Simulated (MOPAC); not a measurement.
MOPAC input (MNDO):

```
MNDO PRECISE GNORM=0.05 LET XYZ UHF MS=0.5 GEO-OK AUX(PRECISION=9) THREADS=1
C2HO2

C     0.41466782 1    0.50158874 1    0.00509006 1
C     0.07856360 1   -0.84556659 1   -0.00881808 1
O     0.64057280 1    1.63119465 1    0.01676927 1
O    -1.12649914 1   -1.18078062 1   -0.01193652 1
H     0.92802219 1   -1.53944518 1   -0.01629389 1
```

From the last part of the output:

```
                                                       MOPAC v23.2.5 Linux

          FINAL HEAT OF FORMATION =        -37.34446 KCAL/MOL =    -156.24923 KJ/MOL

          COSMO AREA              =         84.83 SQUARE ANGSTROMS
          COSMO VOLUME            =         66.05 CUBIC ANGSTROMS

          GRADIENT NORM           =          0.01710          =       0.00765 PER ATOM
          IONIZATION POTENTIAL    =          9.011652 EV
          ALPHA SOMO LUMO (EV)    =         -9.012 -0.024
          BETA  SOMO LUMO (EV)    =        -11.719 -0.276
          NO. OF ALPHA ELECTRONS  =         11
          NO. OF BETA  ELECTRONS  =         10
          MOLECULAR WEIGHT        =         57.0287         POINT GROUP:  Cs

          MOLECULAR DIMENSIONS (Angstroms)

            Atom       Atom       Distance
            O     4    O     3     3.43492
            H     5    O     4     1.87549
            O     3    C     1     0.00000

          SCF CALCULATIONS        =         17

   ATOM   CHEMICAL          X               Y               Z
  NUMBER   SYMBOL      (ANGSTROMS)     (ANGSTROMS)     (ANGSTROMS)

     1       C          0.38143230  *   0.53247743  *   0.00542184  *
     2       C          0.04167066  *  -0.84697185  *  -0.00882150  *
     3       O          0.69768784  *   1.66658794  *   0.01711974  *
     4       O         -1.12105554  *  -1.24716106  *  -0.01262859  *
     5       H          0.92086399  *  -1.51776474  *  -0.01606638  *

                             CARTESIAN COORDINATES

   1    C        0.381432300     0.532477426     0.005421840
   2    C        0.041670656    -0.846971853    -0.008821500
   3    O        0.697687838     1.666587940     0.017119736
   4    O       -1.121055539    -1.247161062    -0.012628592
   5    H        0.920863990    -1.517764742    -0.016066381

           Empirical Formula: C2 H O2  =     5 atoms

      MOLECULAR POINT GROUP   :   Cs

          ALPHA EIGENVALUES
 -45.25426 -43.26043 -29.63911 -20.80759 -18.01532 -17.21006 -17.08515 -15.37899
 -14.84585 -11.96356  -9.01165  -0.02389   0.34539   2.45411   3.43028   6.57735
   6.62589

           BETA EIGENVALUES
 -44.52171 -42.68133 -28.97291 -20.34212 -17.85047 -16.96491 -15.59574 -15.19743
 -13.55583 -11.71856  -0.27640   0.34064   1.92406   2.76063   3.43811   6.76907
   7.14780

              NET ATOMIC CHARGES AND DIPOLE CONTRIBUTIONS

  ATOM NO.   TYPE          CHARGE      No. of ELECS.   s-Pop       p-Pop
    1          C          -0.028637        4.0286     1.29330     2.73534
    2          C           0.315144        3.6849     1.18443     2.50043
    3          O          -0.068657        6.0687     1.86671     4.20195
    4          O          -0.277106        6.2771     1.88815     4.38895
    5          H           0.059257        0.9407     0.94074
 DIPOLE           X         Y         Z       TOTAL
 POINT-CHG.     1.535    -0.677    -0.008     1.677
 HYBRID         0.428     0.187     0.002     0.468
 SUM            1.963    -0.490    -0.006     2.023

          ATOMIC ORBITAL ELECTRON POPULATIONS

     Atom    s        px        py        pz
    1  C   1.29330   0.68107   0.88280   1.17147
    2  C   1.18443   0.89107   0.78174   0.82762
    3  O   1.86671   1.34117   1.19309   1.66769
    4  O   1.88815   1.25801   1.79776   1.33318
    5  H   0.94074

                    (SZ)    =    0.500000
                    (S**2)  =    0.782988

          ATOMIC ORBITAL SPIN POPULATIONS

    Atom   Total    s     px     py     pz
         Atomic
    1  C  0.5953  0.034  0.018  0.012  0.530
    2  C -0.1309 -0.009 -0.007 -0.023 -0.093
    3  O  0.2611  0.008 -0.019 -0.022  0.293
    4  O  0.2739  0.004  0.004 -0.003  0.269
    5  H  0.0006  0.001

 **********************
 *                    *
 * JOB ENDED NORMALLY *
 *                    *
 **********************

 == MOPAC DONE ==
```
